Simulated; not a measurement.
# W2NO2 MXene bilayer (AB) in a perpendicular field, part 2 of 4

Aim: how the W2NO2 MXene bilayer (AB) screens a field along its normal, and what the field does to its bands. A positive field points along +c.

Plane-wave DFT, PBE-D3(BJ), built-in PAW.

So far. Step 2 (Relaxing the slab): The lattice constant a goes from 3.054 to 3.171 Å.

## (3) Single point, field 0, start network

A sawtooth potential applies the field, turning back in the middle of the vacuum. With the dipole correction the typed value is the field outside the slab. The induced dipole is small, so the SCF threshold is tight.

The cell differs from the one that the last finished run ended in (c 55.814 → 29.252 Å).

Contents of input.yaml:

```yaml
crystal:
  lattice:
    - [3.1708921078, 0.0, 0.0]
    - [-1.5854460539, 2.746073118, 0.0]
    - [0.0, 0.0, 29.2520414274]
  atoms:
    - { symbol: O, position: [0.3333333333, 0.6666666667, 0.3076708346] }
    - { symbol: W, position: [0.6666666667, 0.3333333333, 0.3434258279] }
    - { symbol: "N", position: [0.0, 0.0, 0.3787918033] }
    - { symbol: W, position: [0.3333333333, 0.6666666667, 0.4142089463] }
    - { symbol: O, position: [0.6666666667, 0.3333333333, 0.4497752705] }
    - { symbol: O, position: [0.6666666667, 0.3333333333, 0.5502247295] }
    - { symbol: W, position: [0.0, 0.0, 0.5857910537] }
    - { symbol: "N", position: [0.3333333333, 0.6666666667, 0.6212081967] }
    - { symbol: W, position: [0.6666666667, 0.3333333333, 0.6565741721] }
    - { symbol: O, position: [0.0, 0.0, 0.6923291654] }
kpoints:
  mp_grid: { grid: [18, 18, 1] }
  band_path:
    path: [[0, 0, 0], [0.5, 0, 0], [0.33333333, 0.33333333, 0], [0, 0, 0]]
    npoints: 16
hamiltonian:
  xc: pbe
  dispersion: d3bj
scf:
  occupations: { method: fermi_dirac, width: 0.05 }
  convergence: { dr2_threshold: 1.0e-10 }
efield:
  axis: 3
  dipole_correction: true
  ramp_position: 0.97
  ramp_width: 0.06
  amplitude: 0
output:
  dos: { projected: true, e_range: [-6, 5] }
  bader: true
  write_potential: true
  write_density: true
  volumetric_format: npy
  elf: true
```

Command:

```sh
> dft run input.yaml --threads 4 --pin off --max-ram 12288MiB --backend cpu --events-out ev --progress --plain --runs-dir out
```

Numbers of over 12 decimals in the logs are rounded to 6 here.

Output:

```text
[...]
Crystal: 10 atoms, lattice volume = 254.712 Å³
Basis set: ecut = 420 eV, 4957 PW (Γ)
Bands: 55, of which v1, the nominal top of the filled ones, is band 45 counted from 1 (44 counted from 0)
Symmetry: 6 space group operations
k-points: 37 of 324 (time reversal used)
[...]
SCF iter   1: F=—  HF=-44578.655368 eV  |F-HF|=—  |Δ(HF+E_count)|=         —  Δρ=8.07e-3  dr2=6.36e-1  ethr=1.77e-3  p=0.000 e·Å  D=4.74e-14 V/Å  ΔV_dip=-0.00 eV  dr2_dipole=3.01e-6  V_vac-E_F(+/−)=6.55/6.55 eV  ⟨swp⟩=9.3  Hψ=10494  notcnv=0  defer=20
efield: sawtooth ramp at fractional position 0.9700 (set: `efield.ramp_position`, or a place that a band, a saddle search or an elastic batch's reference lends), width 0.0600; the density the first Hamiltonian is built on has a dipole p = 0.000 e·Å; the dipole correction subtracts the counter field D = 4.74e-14 V/Å, which shifts the + side's vacuum level by -0.00 eV against the − side's; the planar-averaged density in the ramp window peaks in size at 2.8e-6 e/Å³
[...]
SCF iter   2: F=—  HF=-44578.642536 eV  |F-HF|=—  |Δ(HF+E_count)|=   1.28e-2  Δρ=4.47e-3  dr2=2.54e-1  ethr=7.06e-4  p=0.000 e·Å  D=5.61e-5 V/Å  ΔV_dip=-0.00 eV  dr2_dipole=8.66e-6  V_vac-E_F(+/−)=5.23/5.24 eV  ⟨swp⟩=3.1  Hψ=3411  notcnv=0  defer=90
[...]
SCF iter  10: F=-44578.626042 eV  HF=-44578.626042 eV  |F-HF|=2.18e-11  |Δ(HF+E_count)|=  5.89e-10  Δρ=8.03e-8  dr2=1.29e-11  ethr=1.00e-12  p=0.000 e·Å  D=1.00e-9 V/Å  ΔV_dip=-0.00 eV  dr2_dipole=2.55e-15  V_vac-E_F(+/−)=5.54/5.54 eV  ⟨swp⟩=13.2  Hψ=6951  notcnv=0
SCF 1 converged in 10 iterations: F = -44578.626042 eV  dr2 = 1.29e-11
[...]
NSCF: frozen V_eff on 49 k-points
efield: sawtooth ramp at fractional position 0.9700 (kept from the solve that this one continues, or follows in the run), width 0.0600; the density the first Hamiltonian is built on has a dipole p = 0.000 e·Å; the dipole correction subtracts the counter field D = 1.00e-9 V/Å, which shifts the + side's vacuum level by -0.00 eV against the − side's; the planar-averaged density in the ramp window peaks in size at 3.2e-7 e/Å³
[...]
SCF converged after 10 iterations
Free energy (F): -44578.626042 eV
[...]
Internal energy: -44578.582806 eV  (E = F + TS)
E sigma→0 (E₀):  -44578.604424 eV
Entropy (-TS):   -0.043236 eV (-4.324 meV/atom)
Fermi energy:    4.128811 eV
Dipole field:    D = 0.000000 V/Å  (p = 0.000000 e·Å, saw-weighted, corrected)
Work function:   Φ+ = 5.5405 eV   Φ− = 5.5405 eV
Levels:          The Fermi level and band energies are counted from a zero that moves with the ramp; work functions are not
[...]
--- Band table (eV; the first three rows and the last of 37) ---
  k-point 0: bands = [... 41 lower, 1.3627, 1.3632, 1.3632, 3.3869, 3.4038, 5.2493, 5.2493, 5.2528, ... 6 higher]
  k-point 1: bands = [... 41 lower, 1.6057, 1.6082, 1.6144, 3.3637, 3.3776, 5.2821, 5.2863, 5.3123, ... 6 higher]
  k-point 2: bands = [... 41 lower, 1.8732, 2.0447, 2.0535, 3.3764, 3.3889, 5.3945, 5.3992, 5.4460, ... 6 higher]
  k-point 36: bands = [... 41 lower, 3.1157, 3.1157, 3.2025, 3.2752, 3.2752, 5.9800, 5.9990, 5.9990, ... 6 higher]
--- Bader charges: 10 sites ---
  site symbol  charge [e]  shift [e]
     0      O     -1.1401     0.0006
     1      W      1.9419     0.0017
     2      N     -1.6008     0.0021
     3      W      1.9384     0.0016
     4      O     -1.1394     0.0006
     5      O     -1.1394     0.0006
     6      W      1.9384     0.0016
     7      N     -1.6008     0.0021
     8      W      1.9419     0.0017
     9      O     -1.1401     0.0006
  estimated error of the sums over rays = 5.2e-4 e
```

Wall time 90 s (4 threads of Arm Neoverse N1, shared host); peak memory 0.95 GiB.

Numbers from this step:

```yaml
energy_at_zero_smearing: -44578.6044 eV
work_function_upper_face: 5.541 eV
dipole_along_the_normal: 8.62e-8 e·Å
```

Running mean over a fixed 2.8 Å (it still follows the layers) of the planar mean; the ramp of the sawtooth is left out. Table of electron's electrostatic potential energy less the Fermi level by z:

z (Å), electron's electrostatic potential energy less the Fermi level (eV) and a bar from the least value:
```
      3.5        5.5 ##############################
      4.0        5.5 ##############################
      4.5        5.5 ##############################
      5.0        5.5 ##############################
      5.5        5.5 ##############################
      6.0        5.5 ##############################
      6.5        5.5 ##############################
      7.0        5.3 ##############################
      7.5        3.9 ############################
      8.0        1.1 ########################
      8.5       -2.7 ###################
      9.0       -7.1 #############
      9.5      -10.7 ########
     10.0      -13.6 ####
     10.5      -15.4 ##
     11.0      -16.6 
     11.5      -15.9 #
     12.0      -14.3 ###
     12.5      -11.8 #######
     13.0       -8.4 ###########
     13.5       -4.2 #################
     14.0       -0.3 ######################
     14.5        1.8 #########################
     15.0        1.1 ########################
     15.5       -2.1 ####################
     16.0       -6.4 ##############
     16.5      -10.1 #########
     17.0      -13.2 #####
     17.5      -15.2 ##
     18.0      -16.5 
     18.5      -16.2 #
     19.0      -14.6 ###
     19.5      -12.3 ######
     20.0       -9.0 ##########
     20.5       -5.0 ################
     21.0       -0.7 ######################
     21.5        2.7 ##########################
     22.0        4.8 #############################
     22.5        5.4 ##############################
     23.0        5.5 ##############################
     23.5        5.5 ##############################
     24.0        5.5 ##############################
     24.5        5.5 ##############################
     25.0        5.5 ##############################
     25.5        5.5 ##############################
     26.0        5.5 ##############################
```

The density of states has structure finer than the step of the table below, so its rows give means over 0.25 eV, whole bins alone (the curve runs from -6 to 1.99 eV). Peaks (eV: height): -5.480: 15.7, -5.090: 17.7, -4.980: 18.8, -4.900: 14.1, 1.530: 20.4, 1.640: 13.6, 1.770: 14.4.

Density of states against energy, zero at the Fermi level; means over each step:

energy (eV), density of states (states/eV a cell) and a bar:
```
    -5.75        6.0 ###########
    -5.50        8.7 ################
    -5.25        8.3 ################
    -5.00       13.7 ##########################
    -4.75        8.1 ###############
    -4.50        5.2 ##########
    -4.25        4.2 ########
    -4.00        5.3 ##########
    -3.75        6.9 #############
    -3.50        1.9 ####
    -3.25        0.8 ##
    -3.00        0.0 
    -2.75        0.1 
    -2.50        1.8 ###
    -2.25        8.4 ################
    -2.00        3.3 ######
    -1.75        2.5 #####
    -1.50        2.2 ####
    -1.25        2.4 #####
    -1.00        3.8 #######
    -0.75        4.6 #########
    -0.50        4.2 ########
    -0.25        4.6 #########
     0.00        5.3 ##########
     0.25        4.8 #########
     0.50        0.0 
     0.75        0.0 
     1.00        0.0 
     1.25        3.0 ######
     1.50       15.9 ##############################
     1.75       12.5 ########################
```

Projected DOS per atom over height of the atomic layer and energy from the Fermi level. Layers: O W N W O O W N W O from below.

Ten even steps from '0' (0.00 states/eV) to '9' (2.76 states/eV), each cell a mean:
```
0919009190
0919009190
0000000000
0000000000
0101001010
0414004140
0303003030
0202002020
0101001010
0101001010
0101001010
1303223031
0000000000
0000000000
0000000000
2010220102
3010330103
2010220102
5111551115
8111661118
5102662015
3101331013
```
Columns: height of the atomic layer (Å) from 9 to 20.3 (not evenly spaced); rows upwards: energy from the Fermi level (eV) from -5.96 to 1.96.

Electronic bands along the path, in eV, zero at the Fermi level:

```tsv
point	band 43	band 44	band 45	band 46	band 47	band 48	band 49	band 50
Γ	-2.77	-2.77	-0.74	-0.72	1.12	1.12	1.12	1.12
halfway	-1.11	-1.10	-0.21	-0.16	1.40	1.42	1.92	1.92
M	-0.08	-0.08	0.12	0.12	1.30	1.32	1.65	1.66
halfway	-0.38	-0.37	-0.34	-0.31	1.52	1.52	1.93	1.95
K	-1.01	-0.93	-0.85	-0.85	1.85	1.87	1.87	1.92
halfway	-1.30	-1.16	0.15	0.15	1.60	1.65	1.70	1.72
Γ	-2.77	-2.77	-0.74	-0.72	1.12	1.12	1.12	1.12
```

Electrostatic potential energy in the ca plane at fractional y = 0.667, with atoms of O and W and N within 0.2 Å of it. With pseudopotentials it is smooth inside the atoms' cores, unlike the true potential.

Values in eV, 5 rows by 16 columns, each cell a mean:
```
-14  -3   1   4   8   9   3 -14  -5 -12  -5   7  10  10  10  10
 -8  -2 -10  -1   8   9   5  -7  -3  -7  -1   8  10  10  10  10
 -1  -5 -45 -20   7   9   7   2 -25  -8   4   8   9  10  10  10
 -2  -7 -49 -25   7   9   7   3 -36 -12   5   8   9  10  10  10
 -3  -2 -23  -6   8   9   6  -3  -5  -4   1   8  10  10  10  10
```
Columns run along c (16.0 Å, from fractional 0.33 to 0.88 of the cell; values clipped at the 3rd and 97th percentile), rows up along a (3.2 Å). Atoms in or near the plane, at fractional coordinates: W at (0.41, 0.33), N at (0.62, 0.33).

Valence density in the ca plane at fractional y = 0.667, with atoms of O and W and N within 0.2 Å of it. It is the smooth field of the valence electrons, not physical close to the nuclei.

Ten steps, logarithmic in the rise over the least value, from '0' (0.0 e/Å³) to '9' (5.0 e/Å³), each cell a mean:
```
56655544444321012455665555665543100000000000
56655544444321013455665555665543100000000000
55555555544310012344455555554432100000000000
54445689863210001223346776543221000000000000
74345899974210000112357897532110000000000000
74345899974200000112357998532110000000000000
64445799863210001123346776533211000000000000
44455566543210002334455555544432100000000000
```
Columns run along c (16.0 Å, from fractional 0.33 to 0.88 of the cell), rows up along a (3.2 Å). Atoms in or near the plane, at fractional coordinates: W at (0.41, 0.33), N at (0.62, 0.33).

ELF in the ca plane at fractional y = 0.667, with atoms of O and W and N within 0.2 Å of it. It is the smooth field of the valence electrons, not physical close to the nuclei.

Values, 5 rows by 16 columns, each cell a mean:
```
0.28 0.38 0.23 0.45 0.32 0.13 0.51 0.26 0.35 0.29 0.35 0.44 0.06 0.00 0.00 0.00
0.21 0.32 0.25 0.31 0.22 0.08 0.35 0.19 0.37 0.26 0.25 0.28 0.03 0.00 0.00 0.00
0.37 0.28 0.55 0.38 0.06 0.01 0.07 0.25 0.64 0.55 0.11 0.04 0.00 0.00 0.00 0.00
0.42 0.30 0.48 0.46 0.05 0.00 0.03 0.30 0.56 0.61 0.09 0.02 0.00 0.00 0.00 0.00
0.22 0.29 0.38 0.25 0.13 0.04 0.21 0.18 0.50 0.32 0.19 0.18 0.02 0.00 0.00 0.00
```
Columns run along c (16.0 Å, from fractional 0.33 to 0.88 of the cell), rows up along a (3.2 Å). Atoms in or near the plane, at fractional coordinates: W at (0.41, 0.33), N at (0.62, 0.33).

The work function of the upper face is 5.54 eV.

## (4) Single point, field 0.1 V/Å

Edit input.yaml of step 3 so:

```diff
@@ -30,8 +30,6 @@
   dipole_correction: true
-  ramp_position: 0.97
-  ramp_width: 0.06
-  amplitude: 0
+  ramp_position: 0.9439
+  ramp_width: 0.1121
+  amplitude: 0.1
 output:
-  dos: { projected: true, e_range: [-6, 5] }
-  bader: true
   write_potential: true
@@ -39,2 +37 @@
   volumetric_format: npy
-  elf: true
```

Output:

```text
[...]
Crystal: 10 atoms, lattice volume = 254.712 Å³
Basis set: ecut = 420 eV, 4957 PW (Γ)
Bands: 55, of which v1, the nominal top of the filled ones, is band 45 counted from 1 (44 counted from 0)
Symmetry: 6 space group operations
k-points: 37 of 324 (time reversal used)
[...]
k-point 0: bands = [... 41 lower, 1.3614, 1.3643, 1.3643, 3.3866, 3.4040, 5.2482, 5.2482, 5.2537, ... 6 higher]
  k-point 1: bands = [... 41 lower, 1.6058, 1.6074, 1.6150, 3.3633, 3.3778, 5.2811, 5.2870, 5.3109, ... 6 higher]
  k-point 2: bands = [... 41 lower, 1.8733, 2.0439, 2.0541, 3.3759, 3.3892, 5.3937, 5.3998, 5.4452, ... 6 higher]
  k-point 36: bands = [... 41 lower, 3.1113, 3.1199, 3.2025, 3.2726, 3.2777, 5.9798, 5.9960, 6.0018, ... 6 higher]
[key lines of the parts left out:]
SCF converged after 12 iterations
Free energy (F): -44578.628980 eV
Fermi energy:    4.128707 eV
Dipole field:    D = 0.041745 V/Å  (p = 0.058762 e·Å, saw-weighted, corrected)
```

Wall time 54 s (4 threads); peak memory 0.91 GiB; 3.6 min of CPU time.

The dipole is 0.0588 e·Å.

## (5) Single point, field -0.1 V/Å

Edit input.yaml of step 4 so:

```diff
@@ -32,3 +32,3 @@
   ramp_width: 0.1121
-  amplitude: 0.1
+  amplitude: -0.1
 output:
```

Output:

```text
[...]
Crystal: 10 atoms, lattice volume = 254.712 Å³
Basis set: ecut = 420 eV, 4957 PW (Γ)
Bands: 55, of which v1, the nominal top of the filled ones, is band 45 counted from 1 (44 counted from 0)
Symmetry: 6 space group operations
k-points: 37 of 324 (time reversal used)
[...]
k-point 0: bands = [... 41 lower, 1.3612, 1.3641, 1.3641, 3.3864, 3.4038, 5.2480, 5.2480, 5.2536, ... 6 higher]
  k-point 1: bands = [... 41 lower, 1.6056, 1.6073, 1.6148, 3.3631, 3.3776, 5.2810, 5.2868, 5.3108, ... 6 higher]
  k-point 2: bands = [... 41 lower, 1.8731, 2.0437, 2.0539, 3.3757, 3.3890, 5.3935, 5.3997, 5.4451, ... 6 higher]
  k-point 36: bands = [... 41 lower, 3.1111, 3.1197, 3.2023, 3.2724, 3.2775, 5.9797, 5.9958, 6.0016, ... 6 higher]
[key lines of the parts left out:]
SCF converged after 12 iterations
Free energy (F): -44578.628980 eV
Fermi energy:    4.128536 eV
Dipole field:    D = -0.041746 V/Å  (p = -0.058762 e·Å, saw-weighted, corrected)
```

It took 54 s on 4 threads; peak memory 0.92 GiB.

The dipole is -0.0588 e·Å.

## (6) Atoms held, field 0.2 V/Å

Edit input.yaml of step 5 so:

```diff
@@ -32,3 +32,3 @@
   ramp_width: 0.1121
-  amplitude: -0.1
+  amplitude: 0.2
 output:
```

Output:

```text
[...]
Crystal: 10 atoms, lattice volume = 254.712 Å³
Basis set: ecut = 420 eV, 4957 PW (Γ)
Bands: 55, of which v1, the nominal top of the filled ones, is band 45 counted from 1 (44 counted from 0)
Symmetry: 6 space group operations
k-points: 37 of 324 (time reversal used)
[...]
k-point 0: bands = [... 41 lower, 1.3596, 1.3652, 1.3652, 3.3853, 3.4043, 5.2459, 5.2459, 5.2551, ... 6 higher]
  k-point 1: bands = [... 41 lower, 1.6055, 1.6060, 1.6161, 3.3620, 3.3782, 5.2790, 5.2883, 5.3083, ... 6 higher]
  k-point 2: bands = [... 41 lower, 1.8734, 2.0417, 2.0554, 3.3745, 3.3897, 5.3917, 5.4009, 5.4431, ... 6 higher]
  k-point 36: bands = [... 41 lower, 3.1065, 3.1238, 3.2022, 3.2696, 3.2798, 5.9791, 5.9927, 6.0042, ... 6 higher]
[key lines of the parts left out:]
SCF converged after 12 iterations
Free energy (F): -44578.637794 eV
Fermi energy:    4.128231 eV
Dipole field:    D = 0.083493 V/Å  (p = 0.117527 e·Å, saw-weighted, corrected)
```

Run time: 54 s. Hardware: 4 threads; peak memory 0.92 GiB.

The dipole is 0.118 e·Å.

## (7) Atoms held, field -0.2 V/Å

Edit input.yaml of step 6 so:

```diff
@@ -32,3 +32,3 @@
   ramp_width: 0.1121
-  amplitude: 0.2
+  amplitude: -0.2
 output:
```

Output:

```text
[...]
Crystal: 10 atoms, lattice volume = 254.712 Å³
Basis set: ecut = 420 eV, 4957 PW (Γ)
Bands: 55, of which v1, the nominal top of the filled ones, is band 45 counted from 1 (44 counted from 0)
Symmetry: 6 space group operations
k-points: 37 of 324 (time reversal used)
[...]
k-point 0: bands = [... 41 lower, 1.3592, 1.3649, 1.3649, 3.3850, 3.4040, 5.2456, 5.2456, 5.2548, ... 6 higher]
  k-point 1: bands = [... 41 lower, 1.6051, 1.6056, 1.6158, 3.3616, 3.3779, 5.2786, 5.2879, 5.3080, ... 6 higher]
  k-point 2: bands = [... 41 lower, 1.8730, 2.0414, 2.0550, 3.3742, 3.3893, 5.3913, 5.4006, 5.4428, ... 6 higher]
  k-point 36: bands = [... 41 lower, 3.1062, 3.1235, 3.2018, 3.2692, 3.2795, 5.9787, 5.9923, 6.0039, ... 6 higher]
[key lines of the parts left out:]
SCF converged after 12 iterations
Free energy (F): -44578.637794 eV
Fermi energy:    4.127890 eV
Dipole field:    D = -0.083493 V/Å  (p = -0.117527 e·Å, saw-weighted, corrected)
```

It took 54 s on 4 threads; peak memory 0.92 GiB; 3.6 min of CPU time.

The dipole is -0.118 e·Å.

## (8) Single point, field 0.35 V/Å

Edit input.yaml of step 7 so:

```diff
@@ -30,6 +30,8 @@
   dipole_correction: true
-  ramp_position: 0.9439
-  ramp_width: 0.1121
-  amplitude: -0.2
+  ramp_position: 0.9239
+  ramp_width: 0.1522
+  amplitude: 0.35
 output:
+  dos: { projected: true, e_range: [-6, 5] }
+  bader: true
   write_potential: true
@@ -37 +39,2 @@
   volumetric_format: npy
+  elf: true
```

Output:

```text
[...]
Crystal: 10 atoms, lattice volume = 254.712 Å³
Basis set: ecut = 420 eV, 4957 PW (Γ)
Bands: 55, of which v1, the nominal top of the filled ones, is band 45 counted from 1 (44 counted from 0)
Symmetry: 6 space group operations
k-points: 37 of 324 (time reversal used)
[...]
--- Bader charges: 10 sites ---
  site symbol  charge [e]  shift [e]
     0      O     -1.1504     0.0006
     1      W      1.9345     0.0017
     2      N     -1.6004     0.0021
     3      W      1.9389     0.0016
     4      O     -1.1392     0.0006
     5      O     -1.1397     0.0006
     6      W      1.9381     0.0016
     7      N     -1.6012     0.0021
     8      W      1.9492     0.0016
     9      O     -1.1298     0.0006
  estimated error of the sums over rays = 4.9e-4 e
[key lines of the parts left out:]
SCF converged after 12 iterations
Free energy (F): -44578.662035 eV
Fermi energy:    4.126511 eV
Dipole field:    D = 0.146124 V/Å  (p = 0.205688 e·Å, saw-weighted, corrected)
```

The job ended after 96 s (4 threads; peak memory 0.94 GiB).

The dipole is 0.206 e·Å.

(Continued in part 3 of 4.)

[Logs are printed without paths, hosts, clocks, repeated set-up lines and the standing remarks that a program may print on its own settings, such as how far it seeks lower states.]

[Hosts, paths, dates, database ids (printed as entryN), source tags and the programs' standing remarks are cut or masked in the printed files.]

[Maps of the electrostatic potential energy from the program leave out the sawtooth potential of an applied field or a dipole correction, so their vacuum need not be flat; planar profiles and work functions include it.]

[The density of states shown here was stored with 400 of the rows of the run's finer table, so its peaks can read low, often by over a quarter, or be missed, and its means over a window can be off by a tenth or more.]
